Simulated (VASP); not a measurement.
# How U changes SiNi2, part 3 of 3

What does DFT+U do to SiNi2? The start is a cell from a database of measured crystal structures.

VASP 6.6.1, plane waves and PAW; the level of theory is named at each step.

Still holding for the runs below: The k-mesh is coarse for a metal. A U on the itinerant d states of such a compound is hard to justify; it moves the bands at the Fermi level.

So far. Step 8 (Series over U, start order fm, U 6): Energy at zero smearing: -25.79236 eV. Step 8 (Series over U, start order fm, U 6): The run ends at a pressure of -15.78 GPa.

## (9) Series over U, start order AFM, U 6

This step: PBEsol, DFT+U (Ni d 6 eV), spin-polarised from an antiferromagnetic start; plane waves and PAW (Ni, Si) (VASP 6.6.1).

INCAR

```
SYSTEM = SiNi2
PREC = Accurate
ENCUT = 350
EDIFF = 1E-06
NELM = 150
ISMEAR = 0
SIGMA = 0.1
LREAL = .FALSE.
ALGO = Normal
GGA = PS
NBANDS = 38
ISPIN = 2
MAGMOM = 1 -1 1 -1 0 0
LDAU = .TRUE.
LDAUTYPE = 2
LDAUL = 2 -1
LDAUU = 6 0
LDAUJ = 0 0
LDAUPRINT = 1
LASPH = .TRUE.
LMAXMIX = 4
LORBIT = 11
LWAVE = .FALSE.
LCHARG = .FALSE.
KPAR = 2
AMIX = 0.2
BMIX = 1E-04
AMIX_MAG = 0.8
BMIX_MAG = 1E-04
NEDOS = 1200
```

POSCAR

```
SiNi2
1.0
    3.8360000000      0.0000000000      0.0000000000
   -1.9180000000      3.3220734489      0.0000000000
    0.0000000000      0.0000000000      4.9480000000
Ni Si
4 2
Direct
    0.6666666667      0.3333333333      0.7500000000
    0.3333333333      0.6666666667      0.2500000000
    0.0000000000      0.0000000000      0.5000000000
    0.0000000000      0.0000000000      0.0000000000
    0.6666666667      0.3333333333      0.2500000000
    0.3333333333      0.6666666667      0.7500000000
```

KPOINTS

```
Automatic mesh
0
Gamma
5 5 4
0 0 0
```

PAW data sets: Ni and Si (PBE family, release 64).

On the command line:

```console
$ mpirun -np 2 vasp_std
```

Log:

```text
[... set-up lines as in an earlier step ...]
 entering main loop
       N       E                     dE             d eps       ncg     rms          rms(c)
DAV:   1     0.286726425993E+03    0.28673E+03   -0.15491E+04  2304   0.123E+03
DAV:   2    -0.252155397563E+01   -0.28925E+03   -0.26722E+03  2298   0.283E+02
DAV:   3    -0.270331941247E+02   -0.24512E+02   -0.23569E+02  2530   0.104E+02
DAV:   4    -0.275199862733E+02   -0.48679E+00   -0.48584E+00  2532   0.148E+01
[...]
DAV:  16    -0.257979377000E+02   -0.50901E-05   -0.37717E-05  3100   0.695E-02    0.151E-02
DAV:  17    -0.257979377573E+02   -0.57335E-07   -0.13530E-05  2966   0.403E-02    0.827E-03
DAV:  18    -0.257979383932E+02   -0.63588E-06   -0.50594E-06  2212   0.196E-02
   1 F= -.25797938E+02 E0= -.25792361E+02  d E =-.111555E-01  mag=    -0.0000
```

It took 54 s on 2 MPI ranks of AMD EPYC 7R43, shared host; peak memory 0.28 GiB.

OUTCAR, selected parts (step 9):

```text
  Total       -5.9931613     -5.9931613     -6.7843721      0.0000000      0.0000000      0.0000000
  in kB     -152.2821612   -152.2821612   -172.3862901      0.0000000      0.0000000      0.0000000
  external PRESSURE =    -158.9835375 kB  Pullay stress =       0.0000000 kB

 POSITION                                       TOTAL-FORCE (eV/Angst)
 -----------------------------------------------------------------------------------
      1.91800      1.10736      3.71100        -0.000000     -0.000000     -0.000047
     -0.00000      2.21472      1.23700         0.000000     -0.000000     -0.000047
      0.00000      0.00000      2.47400         0.000000     -0.000000      0.000037
      0.00000      0.00000      0.00000         0.000000      0.000000      0.000037
      1.91800      1.10736      1.23700        -0.000000     -0.000000      0.000010
     -0.00000      2.21472      3.71100         0.000000      0.000000      0.000010
 -----------------------------------------------------------------------------------
    total drift:                                0.000000     -0.000000      0.000006

  FREE ENERGIE OF THE ION-ELECTRON SYSTEM (eV)
  ---------------------------------------------------
  free  energy   TOTEN  =       -25.7979383932 eV

  energy  without entropy=      -25.7867829415  energy(sigma->0) =      -25.79236067

 magnetization (x)
# of ion       s       p       d       tot
------------------------------------------
    1        0.000   0.000  -0.000  -0.000
    2       -0.000  -0.000   0.000   0.000
    3       -0.000  -0.000   0.001   0.001
    4        0.000   0.000  -0.001  -0.001
    5       -0.000  -0.000   0.000  -0.000
    6        0.000   0.000   0.000   0.000
--------------------------------------------------
tot          0.000   0.000   0.000   0.000

[... 2 parts as in an earlier step ...]

[... 1 further part left out ...]
[key lines of the parts left out:]
E-fermi :  10.6505
```

Energy at zero smearing: -25.79236 eV.

The run ends at a pressure of -15.90 GPa.

## (10) Series over U, start order fm, U 8

This step: PBEsol, DFT+U (Ni d 8 eV), spin-polarised from a ferromagnetic start; plane waves and PAW (Ni, Si) (VASP 6.6.1).

INCAR, as its differences from that of step 9:

```diff
@@ -12,3 +12,3 @@
 ISPIN = 2
-MAGMOM = 1 -1 1 -1 0 0
+MAGMOM = 1 1 1 1 0 0
 LDAU = .TRUE.
@@ -16,3 +16,3 @@
 LDAUL = 2 -1
-LDAUU = 6 0
+LDAUU = 8 0
 LDAUJ = 0 0
```

POSCAR is that of step 9.

KPOINTS is that of step 9.

On the command line:

```console
$ mpirun -np 2 vasp_std
```

Log:

```text
[... set-up lines as in an earlier step ...]
 entering main loop
       N       E                     dE             d eps       ncg     rms          rms(c)
DAV:   1     0.290666428488E+03    0.29067E+03   -0.15861E+04  2312   0.124E+03
DAV:   2     0.371458544402E+01   -0.28695E+03   -0.26723E+03  2286   0.282E+02
DAV:   3    -0.221307929251E+02   -0.25845E+02   -0.24819E+02  2522   0.106E+02
DAV:   4    -0.226391677848E+02   -0.50837E+00   -0.50751E+00  2520   0.152E+01
[...]
DAV:  18    -0.218976282107E+02   -0.11497E-04   -0.23186E-05  2944   0.621E-02    0.944E-03
DAV:  19    -0.218976305560E+02   -0.23453E-05   -0.12325E-05  2296   0.272E-02    0.649E-03
DAV:  20    -0.218976313686E+02   -0.81258E-06   -0.17784E-06  1870   0.227E-02
   1 F= -.21897631E+02 E0= -.21892290E+02  d E =-.106825E-01  mag=    -0.0001
```

Elapsed: 52 s, on 2 MPI ranks; peak memory 0.28 GiB.

Parts of OUTCAR (step 10):

```text
  Total       -8.8950021     -8.8950021     -9.4253296     -0.0000000      0.0000000      0.0000000
  in kB     -226.0159646   -226.0159646   -239.4912269     -0.0000000      0.0000000      0.0000000
  external PRESSURE =    -230.5077187 kB  Pullay stress =       0.0000000 kB

 POSITION                                       TOTAL-FORCE (eV/Angst)
 -----------------------------------------------------------------------------------
      1.91800      1.10736      3.71100        -0.000000      0.000000      0.000000
     -0.00000      2.21472      1.23700         0.000000      0.000000      0.000000
      0.00000      0.00000      2.47400        -0.000000      0.000000      0.000000
      0.00000      0.00000      0.00000        -0.000000      0.000000      0.000000
      1.91800      1.10736      1.23700         0.000000     -0.000000      0.000000
     -0.00000      2.21472      3.71100        -0.000000      0.000000      0.000000
 -----------------------------------------------------------------------------------
    total drift:                                0.000000     -0.000000      0.000000

  FREE ENERGIE OF THE ION-ELECTRON SYSTEM (eV)
  ---------------------------------------------------
  free  energy   TOTEN  =       -21.8976313686 eV

  energy  without entropy=      -21.8869488619  energy(sigma->0) =      -21.89229012

 magnetization (x)
# of ion       s       p       d       tot
------------------------------------------
    1       -0.000  -0.000   0.000   0.000
    2       -0.000  -0.000   0.000   0.000
    3       -0.000  -0.000   0.000   0.000
    4       -0.000  -0.000   0.000   0.000
    5       -0.000  -0.000   0.000  -0.000
    6       -0.000  -0.000   0.000  -0.000
--------------------------------------------------
tot         -0.000  -0.000   0.000   0.000

[... 2 parts as in an earlier step ...]

[... 1 further part left out ...]
[key lines of the parts left out:]
E-fermi :  10.2986
```

Energy at zero smearing: -21.89229 eV.

The run ends at a pressure of -23.05 GPa.

## (11) Series over U, start order AFM, U 8

This step: PBEsol, DFT+U (Ni d 8 eV), spin-polarised from an antiferromagnetic start; plane waves and PAW (Ni, Si) (VASP 6.6.1).

INCAR, as its differences from that of step 10:

```diff
@@ -12,3 +12,3 @@
 ISPIN = 2
-MAGMOM = 1 1 1 1 0 0
+MAGMOM = 1 -1 1 -1 0 0
 LDAU = .TRUE.
```

POSCAR is that of step 10.

KPOINTS is that of step 10.

On the command line:

```console
$ mpirun -np 2 vasp_std
```

Log:

```text
[... set-up lines as in an earlier step ...]
 entering main loop
       N       E                     dE             d eps       ncg     rms          rms(c)
DAV:   1     0.291271740998E+03    0.29127E+03   -0.15615E+04  2304   0.124E+03
DAV:   2     0.417793592060E+01   -0.28709E+03   -0.26561E+03  2286   0.282E+02
DAV:   3    -0.221956980780E+02   -0.26374E+02   -0.25502E+02  2512   0.108E+02
DAV:   4    -0.227109092950E+02   -0.51521E+00   -0.51430E+00  2526   0.154E+01
[...]
DAV:  20    -0.218976303910E+02   -0.27456E-05   -0.11567E-05  3030   0.569E-02    0.382E-03
DAV:  21    -0.218976315859E+02   -0.11949E-05   -0.81007E-06  2478   0.257E-02    0.231E-03
DAV:  22    -0.218976317942E+02   -0.20828E-06   -0.82930E-07  1248   0.171E-02
   1 F= -.21897632E+02 E0= -.21892291E+02  d E =-.106818E-01  mag=    -0.0000
```

It took 73 s on 2 MPI ranks; peak memory 0.28 GiB.

OUTCAR, selected parts (step 11):

```text
  Total       -8.8918978     -8.8918978     -9.4236352      0.0000000     -0.0000000      0.0000000
  in kB     -225.9370882   -225.9370882   -239.4481737      0.0000000     -0.0000000      0.0000000
  external PRESSURE =    -230.4407834 kB  Pullay stress =       0.0000000 kB

 POSITION                                       TOTAL-FORCE (eV/Angst)
 -----------------------------------------------------------------------------------
      1.91800      1.10736      3.71100         0.000000      0.000000     -0.000013
     -0.00000      2.21472      1.23700         0.000000      0.000000     -0.000013
      0.00000      0.00000      2.47400         0.000000      0.000000      0.000012
      0.00000      0.00000      0.00000         0.000000      0.000000      0.000012
      1.91800      1.10736      1.23700        -0.000000      0.000000      0.000001
     -0.00000      2.21472      3.71100         0.000000     -0.000000      0.000001
 -----------------------------------------------------------------------------------
    total drift:                                0.000000     -0.000000     -0.000006

  FREE ENERGIE OF THE ION-ELECTRON SYSTEM (eV)
  ---------------------------------------------------
  free  energy   TOTEN  =       -21.8976317942 eV

  energy  without entropy=      -21.8869499863  energy(sigma->0) =      -21.89229089

 magnetization (x)
# of ion       s       p       d       tot
------------------------------------------
    1        0.000   0.000  -0.000  -0.000
    2       -0.000  -0.000   0.000   0.000
    3       -0.000  -0.000   0.000   0.000
    4        0.000   0.000  -0.000  -0.000
    5       -0.000  -0.000   0.000  -0.000
    6        0.000   0.000   0.000   0.000
--------------------------------------------------
tot          0.000   0.000   0.000   0.000

[... 2 parts as in an earlier step ...]

[... 1 further part left out ...]
[key lines of the parts left out:]
E-fermi :  10.2985
```

Energy at zero smearing: -21.89229 eV.

The run ends at a pressure of -23.04 GPa.

## (12) Summary

This step: DFT+U series, PBEsol; plane waves and PAW (VASP 6.6.1).

This step runs nothing: it gathers the runs above.

Energies at different U are not comparable. U series, by row:

```tsv
U (eV)	J (eV)	LDAUTYPE	start	energy (eV/atom)	mean moment (μB)	gap on the mesh (eV)	pressure (GPa)
0	0	-	fm	-6.592	0	0	2.644
0	0	-	afm	-6.592	0	0	2.634
1	0	2	fm	-6.178	0	0	-0.1649
1	0	2	afm	-6.178	0	0	-0.1737
4	0.5	4	fm	-5.197	0	0	-7.599
4	0.5	4	afm	-5.197	0	0	-7.559
6	0	2	fm	-4.299	0	0	-15.78
6	0	2	afm	-4.299	5.00e-4	0	-15.9
8	0	2	fm	-3.649	0	0	-23.05
8	0	2	afm	-3.649	0	0	-23.04
```

## (13) Outcome

| Item | Value |
| --- | --- |
| U = 0 eV, J = 0 eV, fm start | mean size of the moments 0.00 μB |
| U = 0 eV, J = 0 eV, afm start | mean size of the moments 0.00 μB |
| U = 1 eV, J = 0 eV, fm start | mean size of the moments 0.00 μB |
| U = 1 eV, J = 0 eV, afm start | mean size of the moments 0.00 μB |
| U = 4 eV, J = 0.5 eV, fm start | mean size of the moments 0.00 μB |
| U = 4 eV, J = 0.5 eV, afm start | mean size of the moments 0.00 μB |
| U = 6 eV, J = 0 eV, fm start | mean size of the moments 0.00 μB |
| U = 6 eV, J = 0 eV, afm start | mean size of the moments 0.00 μB |
| U = 8 eV, J = 0 eV, fm start | mean size of the moments 0.00 μB |
| U = 8 eV, J = 0 eV, afm start | mean size of the moments 0.00 μB |

**Reading.** For the ferromagnetic start without J, from U = 0 to 8 eV the mean moment goes from 0.00 to 0.00 μB, the cell stays metallic, and the pressure goes from 2.6 to -23.1 GPa. A jump between neighbouring rows can also mean that the runs ended in different spin or orbital states. U acts inside the PAW spheres, so the same number means something else in a code with other projectors.

[Lines on the potential files, build, host, timing and source positions are cut from VASP's logs without a mark.]

[Logs are printed without paths, hosts, clocks, repeated set-up lines and the standing remarks that a program may print on its own settings, such as how far it seeks lower states.]

[Hosts, paths, dates, database ids (printed as entryN), source tags and the programs' standing remarks are cut or masked in the printed files.]

[In band tables of VASP the shares of atoms and orbitals are scaled to a sum of 1 inside the atoms' spheres.]

[Runs that stopped without an error message from VASP are left out.]
